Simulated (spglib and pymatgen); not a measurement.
Space group Im-3 (No. 204); a = b = c = 7.456 Å, α = β = γ = 90.00°

```
atom  site  symmetry       x       y       z
----  ----  --------  ------  ------  ------
Dy      2a      m-3.  0.0000  0.0000  0.0000
Fe      8c      .-3.  0.2500  0.2500  0.2500
Cu      6b     mmm..  0.0000  0.0000  0.5000
O      24g       m..  0.0000  0.1643  0.3075
```

Question: Which reflections appear in the electron diffraction pattern down [210]?

Answer: one of each Friedel pair, out to 0.80 1/Å (kinematic intensities, thin crystal, no double diffraction; above 0.5 % of the strongest):

```
hkl      g (1/Å)  d (Å)  I (%)
-------  -------  -----  -----
004        0.536  1.864    100
2 -4 0     0.600  1.667    1.7
2 -4 2     0.657  1.522     72
2 -4 -2    0.657  1.522     72
2 -4 4     0.805  1.243    1.0
2 -4 -4    0.805  1.243    1.0
006        0.805  1.243     13
```

The structure is the DFT-relaxed one (GGA, GGA+U or r2SCAN) of Materials Project entry mp-1189224. By spglib and pymatgen, symprec 0.01 Å.
